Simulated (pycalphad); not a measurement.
Computed with pycalphad from the COST 507 light-alloy database (1999), at 1 atm. These are 1990s assessments: newer ones move some temperatures and phases. Kinetics are ignored, which matters at the lower temperatures.

Molar enthalpy of Al-1.471Li-0.4409Cu (wt.%) in equilibrium (SER reference):

```tsv
T (K)	H (kJ/mol)	phases
1100	32.57	liquid
1050	30.99	liquid
1000	29.42	liquid
975	28.63	liquid
950	27.84	liquid
900	15.71	fcc
875	14.90	fcc
850	14.10	fcc
800	12.54	fcc
750	11.02	fcc
700	9.54	fcc
650	7.99	fcc + ALCULI_T2
600	6.51	fcc + ALCULI_T2
550	4.89	fcc + ALLI + ALCULI_T2
500	3.30	fcc + ALLI + ALCULI_T2
450	1.79	fcc + ALLI + ALCULI_T2
400	0.35	fcc + ALLI + ALCULI_T2
```

Cooling from 950 K to 900 K, across the freezing range, releases 12.1 kJ/mol, or 467 J/g. The slope is 32 J/(mol K) in the liquid and 33 J/(mol K) just below the solidus, where it includes any heat of precipitation. Liquidus 931 K, solidus 910 K. Changes were sought between steps of 25 K, so a narrower field can be missed.

Database names, with the compositions (at.%) that they take in these runs: ALCULI_T2: Al 57 Li 32 Cu 11; ALLI: Al 53 Li 47.
